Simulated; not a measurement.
CH5AlGe, SMILES `[CH3][Ge][AlH2]` (triplet; the order of the spin states depends on the level) (charge 0, multiplicity 3). This triplet lies 0.13 eV above the relaxed singlet at the level frozen-core CCSD(T)/cc-pVTZ // B3LYP-D3(BJ)/def2-TZVP; other levels give the other order.

Cartesian coordinates (Å):
SMILES: [CH3][Ge][AlH2]
```xyz
8

C     -1.6927     0.2283    -0.2874
Ge    -0.0902    -0.9506    -0.4281
Al     2.1292    -0.3320     0.3607
H     -2.0703     0.4693    -1.2812
H     -1.4157     1.1511     0.2250
H     -2.4803    -0.2722     0.2759
H      2.3306     1.0887     1.0310
H      3.2893    -1.3826     0.1706
```
Charge 0, spin multiplicity 3.

Q: Give the natural occupations of the active orbitals, the CASSCF energy and the corrected energy for frozen-core fic-MRCISD+Q@CASSCF(6e,6o)/cc-pVTZ // B3LYP-D3(BJ)/def2-TZVP.

A: 
```
Quantity                                             Result
-----------------------  ----------------------------------
natural occupations      1.98, 1.97, 1.00, 1.00, 0.03, 0.02
CASSCF energy                                 -2358.1204 Ha
corrected energy                              -2358.5466 Ha
weight of the reference                               0.878
```
